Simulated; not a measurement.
A self-consistent single point of LiF (Pm-3m, 2 atoms in the cell) with the unnamed code

Method of the run: PBE (plane waves, PAW; the unnamed code).

This input was run:

Input for the unnamed code:
```yaml
# LiF
crystal:
  lattice:
    - [2.478885, 0.000000, 0.000000]
    - [0.000000, 2.478885, 0.000000]
    - [0.000000, 0.000000, 2.478885]
  atoms:
    - { symbol: Li, position: [0.000000, 0.000000, 0.000000] }
    - { symbol: F, position: [0.500000, 0.500000, 0.500000] }
basis:
  ecutwfc: 30.9 Ry
kpoints:
  mp_grid: { grid: [13, 13, 13] }
hamiltonian:
  xc: pbe
  pseudopotentials: { kind: paw }
scf:
  occupations: { method: gaussian, width: 0.01 Ry }
output:
  forces: true
  eigenvalues: true
  stress: true
```

The program printed (abridged):

```
WARN dft: RAYON_NUM_THREADS=1 ignored (pool sized by the plan → 1); use --threads N
Pseudopotentials: kind: paw
Pseudopotential: Li, paw, valence charge 3
Pseudopotential: F, paw, valence charge 7
Crystal: 2 atoms, lattice volume = 15.232 Å³
Basis set: ecut = 420.4159175005146 eV, 305 PW (Γ), exchange–correlation on 36×36×36 points (8 copies of the dense FFT grid, shifted against one another)
Bands: 9, of which v1, the nominal top of the filled ones, is band 5 counted from 1 (4 counted from 0)
Symmetry: 48 space group operations
Space group: Pm-3m (ITA 221), of the structure as read, at distance tolerance 2.5e-5 Å
k-points: 84 of 2197
Initial density: superposition of atomic densities (neutral atoms: chi_scale 0, normalization atom), corrected by the library's trained network
Initial wavefunctions: pseudopotential atomic-orbital guess
Eigensolver: davidson
Functional: x = pbe(κ = 0.804, μ = 0.2195149727645171), c = pbe(β = 0.06672455060314922)
SCF iter   1: F=—  HF=-1015.543330 eV  |F-HF|=—  |Δ(HF+E_count)|=         —  Δρ=8.94e-4  dr2=6.10e-5  ethr=1.77e-3  ⟨swp⟩=5.0  Hψ=4555  notcnv=0
all-band conjugate gradients solve this SCF's bands
preconditioner: auto → none
SCF iter   2: F=—  HF=-1015.543061 eV  |F-HF|=—  |Δ(HF+E_count)|=   2.68e-4  Δρ=7.26e-4  dr2=7.20e-5  ethr=6.10e-7  ⟨swp⟩=2.1  Hψ=1710  notcnv=0
SCF iter   3: F=—  HF=-1015.543106 eV  |F-HF|=—  |Δ(HF+E_count)|=   4.43e-5  Δρ=7.12e-4  dr2=3.37e-5  ethr=6.10e-7  ⟨swp⟩=2.0  Hψ=1092  notcnv=0
SCF iter   4: F=—  HF=-1015.543109 eV  |F-HF|=—  |Δ(HF+E_count)|=   3.05e-6  Δρ=5.20e-4  dr2=2.74e-5  ethr=3.37e-7  ⟨swp⟩=1.0  Hψ=756  notcnv=0
SCF iter   5: F=—  HF=-1015.543100 eV  |F-HF|=—  |Δ(HF+E_count)|=   8.37e-6  Δρ=8.14e-5  dr2=7.19e-7  ethr=2.74e-7  ⟨swp⟩=2.3  Hψ=1061  notcnv=0
SCF iter   6: F=—  HF=-1015.543100 eV  |F-HF|=—  |Δ(HF+E_count)|=   1.92e-7  Δρ=3.10e-5  dr2=1.05e-7  ethr=7.19e-9  ⟨swp⟩=1.2  Hψ=821  notcnv=0
SCF iter   7: F=-1015.543100 eV  HF=-1015.543100 eV  |F-HF|=2.26e-9  |Δ(HF+E_count)|=   3.17e-8  Δρ=4.97e-6  dr2=2.74e-9  ethr=1.00e-9  ⟨swp⟩=3.1  Hψ=1909  notcnv=0
SCF 1 converged in 7 iterations: F = -1015.543100 eV  dr2 = 2.74e-9
SCF converged after 7 iterations
Free energy (F): -1015.543100 eV
Harris-Foulkes:  -1015.543100 eV  (|F-HF|=2.26e-9)
Internal energy: -1015.543100 eV  (E = F + TS)
E sigma→0 (E₀):  -1015.543100 eV
Fermi energy:    7.122635 eV
--- Per-component energies (eV) ---
  E_band       = -108.595242
  E_kinetic    = 231.168685
  E_local      = -611.968980  (includes V_loc(G=0)·N_el)
  E_nonlocal   = 40.364461
  E_hartree    = 214.510640
  E_xc         = -92.031620
  E_vxc        = -118.096621  (∫ρ·V_xc dr)
  E_paw        = -221.794873  (= ΣΔE_a)
  E_vpaw       = -79.084681  (= ΣTr[D̂ρ^β])
  E_aug_tail   = 0.002026  (compensation charges beyond the density's cutoff)
  E_ewald      = -575.793441
  E_smearing   = -0.000000  (= −TS)
  E_closure    = 0.000000  (closes the sum)
  Σ components = -1015.543100   (vs F -1015.543100, Δ=0.00e0)
--- Forces (eV/Å), atoms counted from 1 ---
  atom   1  Li    -0.00000000     0.00000000     0.00000000
  atom   2  F      0.00000000    -0.00000000    -0.00000000
  max |Σ_I F_I| component: 1.34e-29 eV/Å
--- Stress (GPa, compression-positive) ---
        8.036975       0.000000       0.000000
       -0.000000       8.036975       0.000000
        0.000000       0.000000       8.036975
  P = ⅓ Tr σ = 8.0370 GPa (80.370 kbar)
  The stress holds the Pulay correction. Without it, at fixed plane waves, as pw.x and ABINIT print it: P = 7.2873 GPa
--- Band table (eV; the first three rows and the last of 84) ---
  k-point 0: bands = ["-39.7880", "-18.2571", "2.1844", "2.1844", "2.1844", "11.2934", "22.4008", "22.4008", "24.9808"]
  k-point 1: bands = ["-39.7842", "-18.2282", "1.9463", "2.2097", "2.2097", "11.4400", "21.4811", "22.5442", "24.9455"]
  k-point 2: bands = ["-39.7736", "-18.1470", "1.3275", "2.2792", "2.2792", "11.7891", "20.2090", "22.9742", "24.8378"]
  k-point 83: bands = ["-39.6207", "-16.5500", "0.3560", "0.3973", "0.3973", "14.4458", "14.4458", "14.4635", "28.4220"]
```

The run converged in 7 iterations.

The starting cell was generated: these elements placed on a structure prototype, without a prior relaxation; it need not be a known phase or ordering of this composition. With a pressure of about 8 GPa the cell is away from its equilibrium volume at this level. The unnamed code's pressure includes its estimate of the finite-basis (Pulay) stress. Without the estimate this run gives 7.29 GPa.
